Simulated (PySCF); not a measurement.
Gas-phase reaction: SnHCl + 3 HCl ⇌ SnCl₄ + 2 H₂

Method: PySCF energies plus ideal-gas RRHO corrections (1 bar). † marks an energy on the PBE0/def2-TZVP geometry and frequencies; other levels use their own. MP2 freezes the core. All species are closed-shell singlets. Sn: scalar-relativistic def2 core potential, no spin-orbit coupling. SnHCl: computed as isolated molecules; such fragments, hydroxides, amides, oligomers or adducts are transient or little studied in the gas. MP2 isn't extrapolated to the basis-set limit; its ΔH°(298 K) is -250.0 kJ in def2-SVP and -246.7 kJ in def2-TZVPP. The harmonic model lacks anharmonicity and excited electronic states, which grow with temperature; levels with a mode under 35 cm⁻¹ are left out. Soft modes under 120 cm⁻¹ make the harmonic entropy rough for SnCl₄.

ΔH° and ΔS° at 298 K: M06-2X/def2-TZVP† -282 kJ, -205 J/K; MP2/def2-TZVPP† -247 kJ, -205 J/K; PBE0/def2-TZVP -228 kJ, -205 J/K; LDA/def2-TZVP† -237 kJ, -205 J/K; ωB97X-V/def2-TZVP† -251 kJ, -205 J/K.

Question: With the heat capacities included, give log10 K (1 bar) at 500, 800, 1200, 1800, 2000 K from M06-2X/def2-TZVP†, MP2/def2-TZVPP†, PBE0/def2-TZVP, LDA/def2-TZVP†, ωB97X-V/def2-TZVP†.

Answer: 
```csv
T (K),M06-2X/def2-TZVP†,MP2/def2-TZVPP†,PBE0/def2-TZVP,LDA/def2-TZVP†,ωB97X-V/def2-TZVP†
500,18.8,15.2,13.2,14.2,15.6
800,8.1,5.9,4.6,5.2,6.1
1200,2.4,0.8,0.0,0.4,1.0
1800,-1.4,-2.4,-2.9,-2.7,-2.3
2000,-2.1,-3.0,-3.5,-3.3,-2.9
```
